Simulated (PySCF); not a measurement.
Gas-phase reaction: Al2F6 + 3 AlCl ⇌ 3 AlClF2 + 2 Al

Computed with PySCF (xtb for GFN2) and rigid-rotor harmonic-oscillator thermochemistry at 1 bar. The comparison is the NASA 1993 polynomial table, which mixes measured and estimated data. After a fit of one offset per element over all species, the range-separated, M06-2X, PBE0/def2-QZVP and CCSD(T)/def2-TZVPP enthalpies, where run, lie to one side of the table for Al2F6 (+36 kJ/mol), AlCl (-22 kJ/mol): a fault of the table's entry, another state or a shared error of the levels is possible; this was not checked at source. S°(298 K) at PBE0/def2-TZVP differs from the NASA 1993 table for Al2F6 (+7 J/mol/K); whether the harmonic model or the table's entry is off was not settled. † marks an energy on the PBE0/def2-TZVP geometry and frequencies; other levels use their own. CCSD(T) freezes the core. Open shells (unrestricted): Al (multiplicity 2, electronic degeneracy 6); the rest are closed-shell singlets. GFN2 has no spin-polarisation term. Spin-orbit splitting is ignored; it lowers the true energy and changes the entropy of Al. B3LYP is the form with VWN-RPA correlation. CCSD(T) isn't extrapolated to the basis-set limit. The harmonic model lacks anharmonicity and excited electronic states, which grow with temperature; levels with a mode under 35 cm⁻¹ are left out. Soft modes under 120 cm⁻¹ make the harmonic entropy rough for Al2F6. The table's entry may be an old estimate for Al2F6, AlCl, AlClF2 (not checked at source).

log10 K (1 bar standard state):

```csv
T (K),table,B3LYP/def2-TZVP†,CCSD(T)/def2-SVP†,GFN2-xTB
500,-39.1,-36.5,-40.7,-48.7
1000,-15.6,-14.5,-16.6,-20.7
1200,-11.7,-10.8,-12.6,-16.0
1800,-5.3,-4.8,-6.0,-8.2
2500,-1.7,-1.4,-2.2,-3.9
```
Ten kJ in ΔG° is worth 1.04 decades in K at 500 K and 0.21 at 2500 K.
